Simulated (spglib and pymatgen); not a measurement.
The cell below is in an arbitrary setting: basis, origin, orientation and order of atoms are not standard.

```xyz
36
Lattice="-10.1645 -6.1662 1.8694 10.9815 2.6802 -9.2229 -0.1769 -5.9705 2.8863" Properties=species:S:1:pos:R:3 pbc="T T T"
Fe     2.5753    -6.7298    -4.1914
Fe     2.3961    -4.7267    -1.5683
Fe    -2.7012    -5.0822    -1.0104
Fe     7.8495    -0.4038    -7.6357
O      2.7702    -0.4643    -3.3070
O     -1.6417    -4.1737     0.5046
O     -1.3756    -5.9928    -2.1353
O     -1.0254    -8.9902    -2.5589
O     -3.1825    -7.4255     3.2550
O     -2.8277    -6.7111     0.2081
O      6.5238     0.5068    -6.5108
O     -6.5917    -6.9290     2.1401
O     -0.7224    -6.0432    -4.7137
O      1.1978    -5.8690    -2.9246
O      2.3780    -5.0218    -5.3391
O      0.6049    -4.2662    -0.8602
O     -4.1916    -3.9926     0.0722
O      2.6936    -2.3869    -5.8524
O     -4.1677    -8.6326    -1.3314
O      0.7584    -1.2372    -1.5633
O      2.4547    -3.0991    -2.7937
O      3.7736    -5.5875    -2.8351
O      4.5433    -1.2199    -7.7859
O      7.4914    -2.1228    -6.5446
O     -9.4417   -10.3669     3.6660
O     -2.3432    -3.3633    -2.1015
O     -6.7329    -9.9360     1.6665
O     -4.2938    -5.6091    -2.0630
Se     8.6409    -3.2486    -5.9582
Se     3.5776    -3.8499    -5.6864
Se    -0.0305    -3.4017     0.4747
Se     1.5707    -1.6361    -2.9597
Se     5.5512    -0.3260    -5.3645
Se    -5.8028    -4.7645     0.1021
Se    -3.6696    -8.2079     0.1984
Se    -0.4030    -5.1600    -3.2816
```

Task: Find the space group, the conventional cell and the occupied Wyckoff positions.

Result: Monoclinic, point group 2/m, Pearson symbol mP36; the primitive cell holds 36 atoms. Sites, in one of the equivalent choices of origin:

Space group P2₁/c (No. 14); a = 6.6339 Å, b = 10.0412 Å, c = 8.1789 Å, α = γ = 90.00°, β = 90.59°

```tsv
atom	site	symmetry	x	y	z
Fe	4e	1	0.4480	0.4937	0.3021
Se	4e	1	0.0595	0.0835	0.2203
Se	4e	1	0.5921	0.2891	0.0215
O	4e	1	0.2462	0.9659	0.2301
O	4e	1	0.0211	0.1491	0.4042
O	4e	1	0.1472	0.4971	0.3502
O	4e	1	0.4012	0.3755	0.1144
O	4e	1	0.4787	0.1283	0.0033
O	4e	1	0.5624	0.1631	0.3217
```

The structure is the DFT-relaxed one (GGA, GGA+U or r2SCAN) of Materials Project entry mp-1201086. By spglib and pymatgen, symprec 0.01 Å.
